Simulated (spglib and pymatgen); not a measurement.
**TbSnIr in P-62m**

Space group P-62m (No. 189); a = 7.430 Å, b = 7.430 Å, c = 3.987 Å, α = 90.00°, β = 90.00°, γ = 120.00°

| atom | site | symmetry | x | y | z |
|---|---|---|---|---|---|
| Tb | 3f | m2m | 0.0000 | 0.5928 | 0.0000 |
| Sn | 3g | m2m | 0.7428 | 0.7428 | 0.5000 |
| Ir | 2d | -6.. | 0.3333 | 0.6667 | 0.5000 |
| Ir | 1a | -62m | 0.0000 | 0.0000 | 0.0000 |

The cell is strained by +3 % along [111]; perpendicular directions and fractional coordinates are kept.

Q: Which space group has the crystal after this change?

A: Monoclinic, point group m (order 2, from 12), Pearson symbol mS18. Sites in one of the equivalent settings:

Space group Cm (No. 8); a = 7.6036 Å, b = 12.8691 Å, c = 4.0141 Å, α = γ = 90.00°, β = 91.41°

```tsv
atom	site	symmetry	x	y	z
Tb	4b	1	0.2964	0.2964	0.0000
Tb	2a	m	0.4071	0.0000	0.0000
Sn	4b	1	0.1286	0.1286	0.5000
Sn	2a	m	0.2428	0.5000	0.5000
Ir	4b	1	0.5000	0.1667	0.5000
Ir	2a	m	0.0000	0.0000	0.0000
```

Coordinates from mp-1205755 of the Materials Project (computed, not measured). Worked out with spglib and pymatgen to 0.01 Å.
